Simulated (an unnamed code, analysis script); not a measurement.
# From energies to an anisotropy constant: CrO2

Spin–orbit runs give the energy of CrO2 for a few directions of the moments. Turn them into an anisotropy constant by hand, and predict a withheld direction.

Method: LDA, PAW set soft_1 (files made for PBE), in the unnamed code.

### Step 1. The structure

It takes space group P4_2/mnm (No. 136, tetragonal). The conventional cell has a = 4.421 Å, b = 4.421 Å, c = 2.917 Å, α = 90.00°, β = 90.00°, γ = 90.00°. Nearest to Cr lie 6 O at 1.88 to 1.92 Å. O has 3 Cr at 1.88 to 1.92 Å nearest. Farther neighbours and most contacts between anions are not listed.

The cell of this run holds 6 atoms, 2 of them with a starting moment; values «a cell» refer to the cell of the run in question.

### Step 2. One of the runs

The input, input.yaml:

```yaml
crystal:
  lattice:
    - [4.421, 0.0, 0.0]
    - [0.0, 4.421, 0.0]
    - [0.0, 0.0, 2.917]
  atoms:
    - { symbol: Cr, position: [0.0, 0.0, 0.0], spin: 1.68, spin_axis: [0.0, 0.0, 1.0] }
    - { symbol: Cr, position: [0.5, 0.5, 0.5], spin: 1.68, spin_axis: [0.0, 0.0, 1.0] }
    - { symbol: O, position: [0.301, 0.301, 0.0] }
    - { symbol: O, position: [0.199, 0.801, 0.5] }
    - { symbol: O, position: [0.699, 0.699, 0.0] }
    - { symbol: O, position: [0.801, 0.199, 0.5] }
kpoints:
  mp_grid: { grid: [15, 15, 23] }
hamiltonian:
  xc: lda
  pseudopotentials: { kind: paw_fr, paw: { folder: soft_1 }, xc_functional: pbe }
scf:
  occupations: { method: fermi_dirac, width: 0.05 }
  max_iter: 120
  convergence: { dr2_threshold: 1.0e-08 }
  lower_state_search: "off"
basis:
  ecutwfc: 420.0
magnetization:
  noncollinear: true
  spin_orbit: true
output:
  hubbard: { sites: [{ species: Cr, l: d }] }
```

Started as:

```console
> dft run input.yaml --threads 2 --pin off --max-ram 5632MiB --backend cpu --events-out ev --progress --plain --runs-dir out
```

Numbers of over 12 decimals in the logs are rounded to 6 here.

What it wrote:

```text
Engine: dft, aarch64-unknown-linux-gnu
Pseudopotentials: kind: paw_fr
Pseudopotential: Cr, paw, valence charge 14, recommended cutoff 420 eV (normal), soft_1/Cr.paw
Pseudopotential: O, paw, valence charge 6, recommended cutoff 420 eV (normal), soft_1/O.paw
Functional definition: SPW92
  exchange = slater_x
  correlation = pw_c
Crystal: 6 atoms, lattice volume = 57.013 Å³
[...]
Cr1 d_3D: site group D2h (mmm)
  Cr1 d_3D spinor Tr n = 4.4381  λ = 0.134 0.190 0.215 0.331 0.333 0.419 0.451 0.638 0.774 0.954  [z2 0.72 E1/2g(1.00) | xz 0.50 E1/2g(1.00) | x2-y2 1.00 E1/2g(1.00) | 2× xy 0.36 E1/2g(1.00) | xz 0.50 E1/2g(1.00) | xy 0.71 E1/2g(1.00) | x2-y2 1.00 E1/2g(1.00) | xz 0.50 E1/2g(1.00) | z2 0.71 E1/2g(1.00)]
  Tr n, λ and their labels are of the run-group-symmetrised matrices; stabiliser: 16 of 32 elements of G0×{1,Θ} (closed), max defect 2.4e-15 at τ = 4.2e-3
[key lines of the parts left out:]
SCF converged after 13 iterations
Magnetization: |M| = 3.9975 μB,  M = (-0.0000, +0.0000, +3.9975) μB
Free energy (F): -8868.865212 eV
Fermi energy:    10.475198 eV
```

Elapsed: 5.9 min, on 2 threads of Arm Neoverse V1, shared host; peak memory 2.3 GiB; 12 min of CPU time.

### Step 3. The energies

The runs differ in the direction of the moments alone; energies count from the first direction, for a cell with a net spin moment of 4.00 μB.

| moments | E on 12×12×17 (meV) | E on 15×15×23 (meV) |
| --- | --- | --- |
| [001] | 0.0 | 0 |
| [100] | 0.093 | 0.0924 |
| [110] | 0.0931 | 0.0925 |
| 45 degrees from [001] | ? | ? |

Wanted: E on 15×15×23 for the direction «45 degrees from [001]».

### Step 4. The model

With one unique axis the lowest term is E = K₁ sin²θ, θ measured from the first direction. At 90° this gives K₁ = 0.0924 meV a cell, and at 45° E = K₁/2 = 0.0462 meV.

### Step 5. In the units of magnets

The cell holds 57.01 Å³, and 1 meV/Å³ is 160.2 MJ/m³, so K₁ = 0.0924/57.01 × 160.2 = 0.260 MJ/m³. One μB in 1 Å³ gives μ₀M = 11.654 T, so the spin moment makes μ₀M = 4.00/57.01 × 11.654 = 0.817 T. The field that turns the moments into the hard direction is B_A = 2K₁/M = 2 × 0.0924/(4.00 × 0.05788) = 0.799 T, and the hardness parameter is κ = √(μ₀K₁)/μ₀M = √(1.2566 × 0.260)/0.817 = 0.70.

### Step 6. Results

```yaml
k: 0.0924 meV a cell
predicted: 0.0462 meV
computed: 0.0462 meV
k_a_volume: 0.260 MJ/m³
```

The model predicts 0.0462 meV, and the run gave 0.0462 meV. With a second term K₂ sin⁴θ the two angles give K₂ = 4 (E(90°)/2 − E(45°)) = 0 meV. From the coarser mesh to the finer, E([100]) goes from 0.093 to 0.0924 meV; over all meshes run it spans 0.092 to 0.096 meV. A permanent magnet needs κ > 1 at its working temperature; here κ = 0.70 without spin fluctuations and without the orbital moment. All of this holds for the ferromagnetic order; whether the real compound orders so is not tested. Without a U, semilocal functionals delocalise the d or f electrons of such compounds, which shrinks moments, overestimates superexchange, narrows or closes the gap and can change the order. Energies are free energies at a smearing of 0.05 eV, and with partly filled levels differences shift, at times strongly, as the smearing goes to zero. In doubt: the program's search for lower states was switched off, so a lower magnetic state than those reached may exist.

[Logs and program files are shortened in this print: banners, set-up blocks, solver, clock and traceback lines can be left out without a mark of their own.]

[Logs are printed without paths, hosts, clocks, repeated set-up lines and the standing remarks that a program may print on its own settings, such as how far it seeks lower states.]

[Hosts, paths, dates, database ids (printed as entryN), source tags and the programs' standing remarks are cut or masked in the printed files.]
